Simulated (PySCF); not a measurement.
The group X on SiF3-X is varied. Isolated molecules, 0 K electronic values unless said otherwise. Strings in code marks are SMILES.

These are PBE-D3(BJ)/def2-TZVP in PySCF values and carry that method's errors. All candidates: neutral, multiplicity 1. Delta-SCF ions had no search for a lower state. Excitations are Tamm–Dancoff values on a coarser integration grid. The basis has no diffuse functions, so Rydberg states are missing or too high.

The T1 excitation (TDA) is 5.70 eV. The S1 excitation (TDA) is 6.26 eV and the vertical ionisation energy (Delta-SCF) is 10.94 eV.

**Question.** Say which member has these values.
A) `F[Si](F)(F)Cl`
B) `F[Si](F)(F)S`
C) `F[Si](F)(F)Br`
D) `N[Si](F)(F)F`

**Answer.** B, `F[Si](F)(F)S`. The others give `F[Si](F)(F)Cl`: 7.72 eV, 8.20 eV, 12.77 eV; `F[Si](F)(F)Br`: 6.63 eV, 7.15 eV, 11.96 eV; `N[Si](F)(F)F`: 6.32 eV, 6.84 eV, 11.17 eV
